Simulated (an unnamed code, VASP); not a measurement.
# GeH2 in two plane-wave programs, part 2 of 2

One calculation is typed for both programs; each brings its own data sets. How far apart do they land? The cell is generated by rule, not measured, and may not be a known phase. The cell is taken from a series of runs on this material, whose earlier steps may have relaxed, scaled, displaced or heated it; both programs get it as it stands.

VASP 6.6.1 and the unnamed code.

So far, pressure: step 4 (side by side) 0.475.

### 5. VASP: single point, PBEsol, pair 2

Level of this step: PBEsol; plane waves and PAW (Ge_d, H); invented cell (VASP).

A single point takes one fixed geometry, so differences don't come from the geometry; what else differs is listed under the comparison.

Input file INCAR:

```
SYSTEM = GeH2
PREC = Accurate
ENCUT = 500
EDIFF = 1E-06
NELM = 120
ISMEAR = 1
SIGMA = 0.15
LREAL = .FALSE.
ALGO = Normal
GGA = PS
NBANDS = 44
LORBIT = 11
LWAVE = .FALSE.
LCHARG = .FALSE.
ISIF = 2
LASPH = .TRUE.
GGA_COMPAT = .FALSE.
KPAR = 2
```

Input file POSCAR:

```
GeH2
1.0
    4.3161536403      0.0000000000      3.2501309717
    4.3161536403      0.0000000000     -3.2501309717
    0.0000000000      4.3161536403      3.2501309717
Ge H
4 8
Direct
    0.0000590928      0.0000000000      0.9999409072
    0.4999409072      0.5000000000      0.0000590928
    0.2500000000      0.2498493252      0.4998493252
    0.7500000000      0.7501506748      0.5001506748
    0.0318147771      0.2758332856      0.3116059777
    0.4681852229      0.8434207548      0.3076480626
    0.9642273078      0.7241667144      0.6923519374
    0.5357726922      0.1565792452      0.6883940223
    0.5463735327      0.2682994323      0.1954189246
    0.0728805077      0.7317005677      0.1853270350
    0.9536264673      0.2417924573      0.8146729650
    0.4271194923      0.7582075427      0.8045810754
```

Input file KPOINTS:

```
Automatic mesh
0
Gamma
8 8 8
0 0 0
```

The projector-augmented-wave data sets are Ge_d and H (PBE family, release 64).

The run is started by

```bash
mpirun -np 2 vasp_std
```

Numbers of over 12 decimals in the logs are rounded to 6 here.

Log:

```text
[banner, memory and clock lines left out]
running    2 mpi-ranks, on    1 nodes
[...]
[... a notice as in an earlier step ...]

 LDA part: xc-table for (Slater+PW92), standard interpolation
 POSCAR, INCAR and KPOINTS ok, starting setup
[...]
entering main loop
       N       E                     dE             d eps       ncg     rms          rms(c)
DAV:   1     0.602748543338E+03    0.60275E+03   -0.28894E+04 10180   0.350E+03
DAV:   2     0.728681316365E+02   -0.52988E+03   -0.50100E+03  8360   0.846E+02
DAV:   3    -0.343811052485E+02   -0.10725E+03   -0.10389E+03  9252   0.201E+02
DAV:   4    -0.413672298987E+02   -0.69861E+01   -0.68819E+01 10064   0.569E+01
[...]
DAV:  11    -0.406019548481E+02    0.84360E-05   -0.92224E-05  9144   0.933E-02    0.241E-02
DAV:  12    -0.406019547837E+02    0.64414E-07   -0.26245E-05 11468   0.486E-02    0.261E-03
DAV:  13    -0.406019547524E+02    0.31267E-07   -0.14791E-06  6440   0.127E-02
   1 F= -.40601955E+02 E0= -.40602313E+02  d E =0.107543E-02
```

OUTCAR, selected parts (step 5):

```text
  Total        0.2486968      0.2486968      1.3982451     -0.0472686      0.0000000     -0.0000000
  in kB        3.2904565      3.2904565     18.4998933     -0.6254015      0.0000000     -0.0000000
  external PRESSURE =       8.3602688 kB  Pullay stress =       0.0000000 kB

 POSITION                                       TOTAL-FORCE (eV/Angst)
 -----------------------------------------------------------------------------------
      0.00026      4.31590      3.25013         0.042676     -0.042676      0.000000
      4.31590      0.00026      0.00000        -0.042676      0.042676      0.000000
      2.15743      2.15743      1.62507        -0.028554     -0.028554      0.000000
      6.47488      2.15873      1.62507         0.028554      0.028554      0.000000
      1.32786      1.34494      0.21967        -0.031775      0.011098      0.247326
      5.66109      1.32786     -0.21967         0.011098     -0.031775     -0.247326
      7.28737      2.98830      3.03046        -0.011098      0.031775     -0.247326
      2.98830      2.97121      3.46980         0.031775     -0.011098      0.247326
      3.51625      0.84346      1.53891         0.043260      0.042049     -0.156739
      3.47270      0.79990     -1.53891        -0.042049     -0.043260      0.156739
      5.15961      3.51625      4.96135         0.042049      0.043260      0.156739
      5.11605      3.47270      1.53891        -0.043260     -0.042049     -0.156739
 -----------------------------------------------------------------------------------
    total drift:                                0.000000      0.000000     -0.000000

  FREE ENERGIE OF THE ION-ELECTRON SYSTEM (eV)
  ---------------------------------------------------
  free  energy   TOTEN  =       -40.6019547524 eV

  energy  without entropy=      -40.6030301802  energy(sigma->0) =      -40.60231323

[... 2 parts as in an earlier step ...]

[... 1 further part left out ...]
[key lines of the parts left out:]
E-fermi :   4.2485
```

The run ends at a pressure of 0.84 GPa, with forces up to 0.25 eV/Å.

### 6. The unnamed code: single point, PBEsol, pair 2

The same cell, functional, mesh and smearing now go to the unnamed code, which takes its cutoff from its data sets.

The cell is taken from a series of runs on this material, whose earlier steps may have relaxed, scaled, displaced or heated it; both programs get it as it stands.

Input file input.yaml:

```yaml
crystal:
  lattice:
    - [4.3161536403, 0.0, 3.2501309717]
    - [4.3161536403, 0.0, -3.2501309717]
    - [0.0, 4.3161536403, 3.2501309717]
  atoms:
    - { symbol: Ge, position: [5.90928e-05, 0.0, -5.90928e-05] }
    - { symbol: Ge, position: [0.4999409072, 0.5, 5.90928e-05] }
    - { symbol: Ge, position: [0.25, 0.2498493252, 0.4998493252] }
    - { symbol: Ge, position: [0.75, 0.7501506748, 0.5001506748] }
    - { symbol: H, position: [0.0318147771, 0.2758332856, 0.3116059777] }
    - { symbol: H, position: [0.4681852229, 0.8434207548, 0.3076480626] }
    - { symbol: H, position: [-0.0357726922, 0.7241667144, 0.6923519374] }
    - { symbol: H, position: [0.5357726922, 0.1565792452, 0.6883940223] }
    - { symbol: H, position: [0.5463735327, 0.2682994323, 0.1954189246] }
    - { symbol: H, position: [0.0728805077, 0.7317005677, 0.185327035] }
    - { symbol: H, position: [0.9536264673, 0.2417924573, 0.814672965] }
    - { symbol: H, position: [0.4271194923, 0.7582075427, 0.8045810754] }
kpoints:
  mp_grid: { grid: [8, 8, 8] }
hamiltonian:
  xc: pbesol
scf:
  occupations: { method: methfessel_paxton, width: 0.15 }
output:
  forces: true
  stress: true
  eigenvalues: true
```

The run is started by

```bash
dft run input.yaml --threads 8 --pin off --max-ram 14336MiB --backend cpu --events-out ev --progress --plain --runs-dir out
```

Log:

```text
[...]
Crystal: 12 atoms, lattice volume = 121.095 Å³
Basis set: ecut = 420 eV, 2323 PW (Γ), exchange–correlation on 80×80×80 points (8 copies of the dense FFT grid, shifted against one another)
Bands: 44, of which v1, the nominal top of the filled ones, is band 32 counted from 1 (31 counted from 0)
Symmetry: 4 space group operations
[...]
k-points: 95 of 512 (time reversal used)
[...]
k-point 0: bands = [... 28 lower, 1.7918, 1.8215, 4.6895, 5.4820, 6.3909, 8.4568, 9.0245, 9.8465, ... 8 higher]
  k-point 1: bands = [... 28 lower, 2.6079, 2.7066, 4.7211, 5.7073, 6.3391, 8.5569, 9.1473, 9.3475, ... 8 higher]
  k-point 2: bands = [... 28 lower, 3.7944, 3.8889, 4.5685, 6.3022, 6.5291, 7.8512, 8.8324, 9.8833, ... 8 higher]
  k-point 94: bands = [... 28 lower, 3.0840, 3.0890, 7.0293, 7.3902, 9.5167, 10.1690, 10.2219, 10.3929, ... 8 higher]
[key lines of the parts left out:]
SCF converged after 8 iterations
Free energy (F): -17133.671233 eV
Fermi energy:    7.098885 eV
P = ⅓ Tr σ = 1.0804 GPa (10.804 kbar)
```

The job ended after 5.7 s (8 threads of Arm Neoverse V2, shared host).

Between step 4 and this run (other positions) the value for the pressure moves from 0.475 to 1.08 (+128 %).

### 7. Comparison

The two programs side by side:

| quantity | unnamed code | VASP | difference |
| --- | --- | --- | --- |
| pressure (GPa) | 1.08 | 0.84 | +0.24 |

Forces on 7 of the 12 atoms, those with the largest forces and the largest differences (eV/Å; atoms numbered as in POSCAR):

| atom | unnamed code x, y, z | VASP x, y, z |
| --- | --- | --- |
| H5 | -0.032, 0.010, 0.247 | -0.032, 0.011, 0.247 |
| H6 | 0.010, -0.032, -0.247 | 0.011, -0.032, -0.247 |
| H7 | -0.010, 0.032, -0.247 | -0.011, 0.032, -0.247 |
| H8 | 0.032, -0.010, 0.247 | 0.032, -0.011, 0.247 |
| H9 | 0.043, 0.040, -0.158 | 0.043, 0.042, -0.157 |
| H11 | 0.040, 0.043, 0.158 | 0.042, 0.043, 0.157 |
| H12 | -0.043, -0.040, -0.158 | -0.043, -0.042, -0.157 |

The forces differ by 0.8 meV/Å r.m.s., which is 0.8 % of the r.m.s. force of 0.102 eV/Å (both taken over all components).

### 8. VASP: single point, PBEsol, pair 3

With cell and atoms fixed, the geometry can't cause a difference; cores, projectors, grids and the points listed under the comparison can.

INCAR is that of step 5.

Input file POSCAR:

```
GeH2
1.0
    4.3161536403      0.0000000000      3.2501309717
    4.3161536403      0.0000000000     -3.2501309717
    0.0000000000      4.3161536403      3.2501309717
Ge H
4 8
Direct
    0.0000859532      0.0000000000      0.9999140468
    0.4999140468      0.5000000000      0.0000859532
    0.2500000000      0.2497808366      0.4997808366
    0.7500000000      0.7502191634      0.5002191634
    0.0462760394      0.2604724971      0.3125055039
    0.4537239606      0.8587815433      0.3067485365
    0.9479669932      0.7395275029      0.6932514635
    0.5520330068      0.1412184567      0.6874944961
    0.5403492202      0.2766173561      0.1977125359
    0.0789048202      0.7233826439      0.1830334237
    0.9596507798      0.2380617561      0.8169665763
    0.4210951798      0.7619382439      0.8022874641
```

KPOINTS is that of step 5.

The run is started by

```bash
mpirun -np 2 vasp_std
```

Log:

```text
[... set-up lines as in an earlier step ...]
 entering main loop
       N       E                     dE             d eps       ncg     rms          rms(c)
DAV:   1     0.604461747197E+03    0.60446E+03   -0.28895E+04 10192   0.350E+03
DAV:   2     0.731066759236E+02   -0.53136E+03   -0.50245E+03  8360   0.847E+02
DAV:   3    -0.344951463496E+02   -0.10760E+03   -0.10430E+03  9192   0.202E+02
DAV:   4    -0.415373992261E+02   -0.70423E+01   -0.69428E+01 10096   0.576E+01
[...]
DAV:  11    -0.407150788480E+02   -0.28837E-05   -0.80908E-05 11088   0.678E-02    0.108E-02
DAV:  12    -0.407150772383E+02    0.16097E-05   -0.10460E-05 10468   0.312E-02    0.307E-03
DAV:  13    -0.407150770876E+02    0.15071E-06   -0.61935E-07  5608   0.796E-03
   1 F= -.40715077E+02 E0= -.40715954E+02  d E =0.263076E-02
```

Parts of OUTCAR (step 8):

```text
  Total        0.6130959      0.6130959      2.9806649      0.0120481      0.0000000     -0.0000000
  in kB        8.1117466      8.1117466     39.4365652      0.1594055      0.0000000     -0.0000000
  external PRESSURE =      18.5533528 kB  Pullay stress =       0.0000000 kB

 POSITION                                       TOTAL-FORCE (eV/Angst)
 -----------------------------------------------------------------------------------
      0.00037      4.31578      3.25013         0.059569     -0.059569     -0.000000
      4.31578      0.00037     -0.00000        -0.059569      0.059569     -0.000000
      2.15713      2.15713      1.62507         0.080029      0.080029     -0.000000
      6.47518      2.15902      1.62507        -0.080029     -0.080029     -0.000000
      1.32397      1.34882      0.31952        -0.094333     -0.027400      0.118201
      5.66498      1.32397     -0.31952        -0.027400     -0.094333     -0.118201
      7.28349      2.99218      2.93061         0.027400      0.094333     -0.118201
      2.99218      2.96733      3.56965         0.094333      0.027400      0.118201
      3.52615      0.85336      1.49975         0.039835      0.063279     -0.208079
      3.46280      0.79000     -1.49975        -0.063279     -0.039835      0.208079
      5.16951      3.52615      5.00051         0.063279      0.039835      0.208079
      5.10615      3.46280      1.49975        -0.039835     -0.063279     -0.208079
 -----------------------------------------------------------------------------------
    total drift:                                0.000000      0.000000     -0.000000

  FREE ENERGIE OF THE ION-ELECTRON SYSTEM (eV)
  ---------------------------------------------------
  free  energy   TOTEN  =       -40.7150770876 eV

  energy  without entropy=      -40.7177078457  energy(sigma->0) =      -40.71595401

[... 2 parts as in an earlier step ...]

[... 1 further part left out ...]
[key lines of the parts left out:]
E-fermi :   4.1480
```

The run ends at a pressure of 1.86 GPa, with forces up to 0.22 eV/Å.

### 9. The unnamed code: single point, PBEsol, pair 3

The same cell, functional, mesh and smearing now go to the unnamed code, which takes its cutoff from its data sets.

The cell is taken from a series of runs on this material, whose earlier steps may have relaxed, scaled, displaced or heated it; both programs get it as it stands.

Input file input.yaml:

```yaml
crystal:
  lattice:
    - [4.3161536403, 0.0, 3.2501309717]
    - [4.3161536403, 0.0, -3.2501309717]
    - [0.0, 4.3161536403, 3.2501309717]
  atoms:
    - { symbol: Ge, position: [8.59532e-05, 0.0, -8.59532e-05] }
    - { symbol: Ge, position: [0.4999140468, 0.5, 8.59532e-05] }
    - { symbol: Ge, position: [0.25, 0.2497808366, 0.4997808366] }
    - { symbol: Ge, position: [0.75, 0.7502191634, 0.5002191634] }
    - { symbol: H, position: [0.0462760394, 0.2604724971, 0.3125055039] }
    - { symbol: H, position: [0.4537239606, 0.8587815433, 0.3067485365] }
    - { symbol: H, position: [-0.0520330068, 0.7395275029, 0.6932514635] }
    - { symbol: H, position: [0.5520330068, 0.1412184567, 0.6874944961] }
    - { symbol: H, position: [0.5403492202, 0.2766173561, 0.1977125359] }
    - { symbol: H, position: [0.0789048202, 0.7233826439, 0.1830334237] }
    - { symbol: H, position: [0.9596507798, 0.2380617561, 0.8169665763] }
    - { symbol: H, position: [0.4210951798, 0.7619382439, 0.8022874641] }
kpoints:
  mp_grid: { grid: [8, 8, 8] }
hamiltonian:
  xc: pbesol
scf:
  occupations: { method: methfessel_paxton, width: 0.15 }
output:
  forces: true
  stress: true
  eigenvalues: true
```

The run is started by

```bash
dft run input.yaml --threads 8 --pin off --max-ram 14336MiB --backend cpu --events-out ev --progress --plain --runs-dir out
```

Log:

```text
[...]
Crystal: 12 atoms, lattice volume = 121.095 Å³
Basis set: ecut = 420 eV, 2323 PW (Γ), exchange–correlation on 80×80×80 points (8 copies of the dense FFT grid, shifted against one another)
Bands: 44, of which v1, the nominal top of the filled ones, is band 32 counted from 1 (31 counted from 0)
Symmetry: 4 space group operations
[...]
k-points: 95 of 512 (time reversal used)
[...]
k-point 0: bands = [... 28 lower, 1.8214, 2.0988, 4.3688, 5.4340, 6.8292, 8.3257, 9.0187, 9.7936, ... 8 higher]
  k-point 1: bands = [... 28 lower, 2.6248, 2.8164, 4.4445, 5.6561, 6.6971, 8.4255, 9.1258, 9.3467, ... 8 higher]
  k-point 2: bands = [... 28 lower, 3.7643, 3.9411, 4.4645, 6.2318, 6.6620, 7.8555, 8.6885, 9.9612, ... 8 higher]
  k-point 94: bands = [... 28 lower, 3.0828, 3.0852, 6.6586, 7.2724, 9.6556, 10.0072, 10.3111, 10.8214, ... 8 higher]
[key lines of the parts left out:]
SCF converged after 8 iterations
Free energy (F): -17133.783879 eV
Fermi energy:    6.997273 eV
P = ⅓ Tr σ = 2.0902 GPa (20.902 kbar)
```

Wall time 5.5 s (8 threads of Arm Neoverse V2, shared host).

Between step 4 and this run (other positions) the value for the pressure moves from 0.475 to 2.09 (+340 %).

### 10. Differences

The two programs side by side:

| quantity | unnamed code | VASP | difference |
| --- | --- | --- | --- |
| pressure (GPa) | 2.09 | 1.86 | +0.23 |

Forces on 9 of the 12 atoms, those with the largest forces and the largest differences (eV/Å; atoms numbered as in POSCAR):

| atom | unnamed code x, y, z | VASP x, y, z |
| --- | --- | --- |
| Ge3 | 0.084, 0.084, 0.000 | 0.080, 0.080, 0.000 |
| Ge4 | -0.084, -0.084, 0.000 | -0.080, -0.080, 0.000 |
| H6 | -0.030, -0.096, -0.116 | -0.027, -0.094, -0.118 |
| H7 | 0.030, 0.096, -0.116 | 0.027, 0.094, -0.118 |
| H8 | 0.096, 0.030, 0.116 | 0.094, 0.027, 0.118 |
| H9 | 0.040, 0.061, -0.209 | 0.040, 0.063, -0.208 |
| H10 | -0.061, -0.040, 0.209 | -0.063, -0.040, 0.208 |
| H11 | 0.061, 0.040, 0.209 | 0.063, 0.040, 0.208 |
| H12 | -0.040, -0.061, -0.209 | -0.040, -0.063, -0.208 |

The forces differ by 2.1 meV/Å r.m.s., which is 2.2 % of the r.m.s. force of 0.096 eV/Å (both taken over all components).

### 11. Outcome

```json
{"r.m.s. force difference (single point, PBEsol, pair 1)": "0.75 meV/Å", "r.m.s. force difference (single point, PBEsol, pair 2)": "0.83 meV/Å", "r.m.s. force difference (single point, PBEsol, pair 3)": "2.1 meV/Å"}
```

In words: The r.m.s. force difference is 2.1 meV/Å (single point, PBEsol, pair 3), within the 12 meV/Å picked in this series as the mark of a large difference. 2 further pairs of this series are not shown here. Such differences can come from data sets, numerical settings and the points named under the comparisons, not from the functional's error against experiment.

[Lines on the potential files, build, host, timing and source positions are cut from VASP's logs without a mark.]

[Logs are printed without paths, hosts, clocks, repeated set-up lines and the standing remarks that a program may print on its own settings, such as how far it seeks lower states.]

[Hosts, paths, dates, database ids (printed as entryN), source tags and the programs' standing remarks are cut or masked in the printed files.]

[VASP runs that did not converge can be left out without a line of their own.]
